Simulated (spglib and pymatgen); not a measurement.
```
CuPd
1.0
    2.98042     0.00000     0.00000
    0.00000     2.98042     0.00000
    0.00000     0.00000     2.98042
Cu Pd
1 1
Cartesian
  0.00000   0.00000   0.00000
  1.49021   1.49021   1.49021
```

Problem. Give the reciprocal lattice vectors (with 2π) and the volume of the Brillouin zone.

Solution. rows in 1/Å:
```
2.1082  0.0000  0.0000
0.0000  2.1082  0.0000
0.0000  0.0000  2.1082
```

Zone volume 9.369 Å⁻³.

Problem. Reduce the Γ-centred 11×11×11 Monkhorst–Pack mesh by symmetry and time reversal: how many points are left?

Solution. 56 of 1331.

The structure is the DFT-relaxed one (GGA, GGA+U or r2SCAN) of Materials Project entry mp-1018029. By spglib and pymatgen, symprec 0.01 Å.
